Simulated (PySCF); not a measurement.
Ligand exchange on a metal centre used in film growth or etching (Cd N(CH3)2-Br). Gas-phase values, no solvent. One relaxed conformer stands for each flexible species; it need not be the lowest.

These are PBE-D3(BJ)/def2-TZVP // TPSS-D3(BJ)/def2-SVP in PySCF values and carry that method's errors. 

```tsv
species	HOMO (eV)	charge on the central atom (Mulliken) (e)	LUMO (eV)	coordination number
0 of 2 N(CH3)2 replaced by Br	-4.36	0.50	-1.53	2
1 of 2 N(CH3)2 replaced by Br ([Cd(N(CH3)2)(Br)])	-4.88	0.58	-2.39	2
2 of 2 N(CH3)2 replaced by Br ([Cd(Br)2])	-7.14	0.66	-3.24	2
```
